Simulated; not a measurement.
Checking a run of the unnamed code on Si (Fd-3m, 2 atoms in the cell). The aim is a self-consistent single point with DFT, PBEsol, plane waves, PAW files made with PBE.

Cell that was meant: a = 3.8219 Å, b = 3.8219 Å, c = 3.8219 Å, α = 60.00°, β = 60.00°, γ = 60.00°.

Part of the input:

Input for the unnamed code:
```yaml
    - { symbol: Si, position: [0.250000, 0.250000, 0.250000] }
    - { symbol: Si, position: [0.000000, 0.000000, 0.000000] }
basis:
  ecutwfc: 30
kpoints:
  mp_grid: { grid: [11, 11, 11] }
hamiltonian:
```

Output, abridged:

```
   [... lines left out ...]
Space group: Fd-3m (ITA 227), of the structure as read, at distance tolerance 3.4e-5 Å
k-points: 56 of 1331
PAW frozen core: Si, regenerated for the run's functional, and the local potential with it
Initial density: superposition of atomic densities (chi_scale 0.1, normalization cell)
Initial wavefunctions: pseudopotential atomic-orbital guess
Eigensolver: davidson
Functional: x = pbesol(κ = 0.804, μ = 0.12345679012345678), c = pbesol(β = 0.046)
SCF iter   1: F=—  HF=-1236.494674 eV  |F-HF|=—  |Δ(HF+E_count)|=         —  Δρ=4.27e-2  dr2=6.18e-1  ethr=3.10e-3  ⟨swp⟩=1.0  Hψ=834  notcnv=0
all-band conjugate gradients solve this SCF's bands
preconditioner: auto → none
SCF iter   2: F=—  HF=-1236.335499 eV  |F-HF|=—  |Δ(HF+E_count)|=   1.59e-1  Δρ=2.05e-2  dr2=1.30e-1  ethr=3.10e-3  ⟨swp⟩=1.0  Hψ=827  notcnv=0
SCF iter   3: F=—  HF=-1236.315462 eV  |F-HF|=—  |Δ(HF+E_count)|=   2.00e-2  Δρ=1.29e-3  dr2=7.86e-4  ethr=1.62e-3  ⟨swp⟩=2.1  Hψ=598  notcnv=0
SCF iter   4: F=—  HF=-1236.315666 eV  |F-HF|=—  |Δ(HF+E_count)|=   2.04e-4  Δρ=5.65e-5  dr2=2.33e-6  ethr=9.83e-6  ⟨swp⟩=2.3  Hψ=693  notcnv=0
SCF iter   5: F=—  HF=-1236.344115 eV  |F-HF|=—  |Δ(HF+E_count)|=   2.84e-2  Δρ=4.96e-5  dr2=2.03e-6  ethr=1.25e-9  ⟨swp⟩=3.9  Hψ=1796  notcnv=0
SCF iter   6: F=-1236.344115 eV  HF=-1236.344115 eV  |F-HF|=5.15e-9  |Δ(HF+E_count)|=   5.97e-7  Δρ=4.30e-6  dr2=1.49e-8  ethr=1.25e-9  ⟨swp⟩=1.9  Hψ=1334  notcnv=0
SCF 1 converged in 6 iterations: F = -1236.344115 eV  dr2 = 1.49e-8
Free energy (F): -1236.344115 eV
Internal energy: -1236.344115 eV  (E = F + TS)
E sigma→0 (E₀):  -1236.344115 eV
Fermi energy:    7.067840 eV
--- Forces (eV/Å), atoms counted from 1 ---
  atom   1  Si    -0.00000000    -0.00000000    -0.00000000
  atom   2  Si    -0.00000000    -0.00000000    -0.00000000
--- Stress (GPa, compression-positive) ---
       13.894210       0.000000      -0.000000
       -0.000000      13.894210       0.000000
       -0.000000       0.000000      13.894210
  P = ⅓ Tr σ = 13.8942 GPa (138.942 kbar)
  The stress holds the Pulay correction. Without it, at fixed plane waves, as pw.x and ABINIT print it: P = -22.0914 GPa
```

Is anything amiss in this input, and did it matter?

The run is not sound. The fault is this: a cutoff meant in Ry typed as a bare number, read as eV. A bare number is read in the key's own unit, and eV, Ry (13.6 eV) and Ha (27.2 eV) lie far apart, so the setting ends up far from the one that was meant. To fix it, convert the value to the unit that the key expects. The run converged in 6 iterations without an error; against the sound input the free energy goes up by 3.32 eV/atom, the pressure goes from 1.53 to 13.89 GPa and the gap on the mesh goes from 0.457 to 0.694 eV. At a fixed set of plane waves, without the program's Pulay estimate, the pressure is -22.09 GPa against 1.52 GPa.

An input that runs soundly differs in these lines (not the only fix; some lines may just follow from the change or write a value another way):
```diff
-  ecutwfc: 30
+  ecutwfc: 420.0
```

With that input, the run converged in 6 iterations: free energy E − TS (on the zero of these files) -1242.9854 eV; top of the valence band (on the code's own zero) 6.32 eV; gap on the k-point mesh 0.46 eV; pressure 1.53 GPa (DFT, PBEsol, plane waves, PAW files made with PBE).

On the sound input: the starting cell comes from a database of computed structures (which also holds hypothetical and non-ambient phases and stackings), without a prior relaxation at this level. Its lattice was rescaled by a random factor within 2.5 % of one. The unnamed code's pressure includes its estimate of the finite-basis (Pulay) stress.
